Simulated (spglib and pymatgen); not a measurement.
Space group Cmcm (No. 63); a = 10.1843 Å, b = 7.8495 Å, c = 10.6502 Å, α = β = γ = 90.00°

```json
[
 {"atom": "Lu", "site": "4c", "symmetry": "m2m", "x": "0.0000", "y": "0.6049", "z": "0.2500"},
 {"atom": "Lu", "site": "8e", "symmetry": "2..", "x": "0.2110", "y": "0.0000", "z": "0.0000"},
 {"atom": "Tl", "site": "4c", "symmetry": "m2m", "x": "0.0000", "y": "0.0023", "z": "0.7500"},
 {"atom": "Tl", "site": "8f", "symmetry": "m..", "x": "0.0000", "y": "0.2960", "z": "0.0385"},
 {"atom": "Tl", "site": "8g", "symmetry": "..m", "x": "0.2285", "y": "0.2870", "z": "0.2500"}
]
```

Problem. How many optical modes are there at Γ, of which symmetry, and which show in IR and Raman spectra?

Solution. Point group mmm, 16 atoms in the primitive cell, 48 modes. Γ = 7Ag + 7B1g + 4B2g + 6B3g + 3Au + 7B1u + 8B2u + 6B3u. Acoustic: B1u + B2u + B3u. IR active: 6B1u + 7B2u + 5B3u. Raman active: 7Ag + 7B1g + 4B2g + 6B3g. Silent: 3Au. (Labels as in phonopy's character tables, standard setting.)

The structure is the DFT-relaxed one (GGA, GGA+U or r2SCAN) of Materials Project entry mp-1189963. (spglib and pymatgen; tolerance 0.01 Å.)
